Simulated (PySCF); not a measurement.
Gas-phase reaction: SnBr4 + 3 H2 → SnH2 + 4 HBr

Method: PySCF energies plus ideal-gas RRHO corrections (1 bar). † marks an energy on the PBE0/def2-TZVP geometry and frequencies. CCSD(T) freezes the core. All species are closed-shell singlets. B3LYP is the form with VWN-RPA correlation. Sn: scalar-relativistic def2 core potential, no spin-orbit coupling. Br: all electrons, no relativistic terms. SnH2: computed as isolated molecules; such fragments, hydroxides, amides, oligomers or adducts are transient or little studied in the gas. CCSD(T) isn't extrapolated to the basis-set limit. The harmonic model lacks anharmonicity and excited electronic states, which grow with temperature; levels with a mode under 35 cm⁻¹ are left out. Soft modes under 120 cm⁻¹ make the harmonic entropy rough for SnBr4.

ΔH° and ΔS° at 298 K: B3LYP/def2-TZVP† 375 kJ, 218 J/K; BLYP/def2-TZVP† 364 kJ, 218 J/K; CCSD(T)/def2-SVP† 363 kJ, 218 J/K; HF/def2-TZVP† 380 kJ, 218 J/K.

**Question.** With the heat capacities included, give log10 K (1 bar) at 1000, 1400, 1600, 1800, 2000 K from B3LYP/def2-TZVP†, BLYP/def2-TZVP†, CCSD(T)/def2-SVP†, HF/def2-TZVP†.

**Answer.** 
| T (K) | B3LYP/def2-TZVP† | BLYP/def2-TZVP† | CCSD(T)/def2-SVP† | HF/def2-TZVP† |
|---|---|---|---|---|
| 1000 | -9.1 | -8.5 | -8.5 | -9.4 |
| 1400 | -3.9 | -3.4 | -3.4 | -4.0 |
| 1600 | -2.2 | -1.9 | -1.8 | -2.4 |
| 1800 | -1.0 | -0.7 | -0.6 | -1.1 |
| 2000 | 0.0 | 0.3 | 0.3 | -0.1 |
